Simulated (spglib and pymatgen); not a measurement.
## InTe in I4/mcm

Space group I4/mcm (No. 140); a = 8.6176 Å, b = 8.6176 Å, c = 7.2011 Å, α = 90.00°, β = 90.00°, γ = 90.00°

```
atom  site  symmetry       x       y       z
----  ----  --------  ------  ------  ------
In      4a       422  0.0000  0.0000  0.2500
In      4b      -42m  0.0000  0.5000  0.2500
Te      8h      m.2m  0.3208  0.1792  0.0000
```

Question: Expand the sites to the full conventional cell.

Answer: 16 atoms, in fractional coordinates:

```tsv
atom	x	y	z
In	0.0000	0.0000	0.2500
In	0.0000	0.0000	0.7500
In	0.5000	0.5000	0.2500
In	0.5000	0.5000	0.7500
In	0.0000	0.5000	0.2500
In	0.0000	0.5000	0.7500
In	0.5000	0.0000	0.2500
In	0.5000	0.0000	0.7500
Te	0.1792	0.3208	0.5000
Te	0.1792	0.6792	0.0000
Te	0.3208	0.1792	0.0000
Te	0.3208	0.8208	0.5000
Te	0.6792	0.1792	0.5000
Te	0.6792	0.8208	0.0000
Te	0.8208	0.3208	0.0000
Te	0.8208	0.6792	0.5000
```

Coordinates from mp-20320 of the Materials Project (computed, not measured). Analysis: spglib and pymatgen, 0.01 Å.
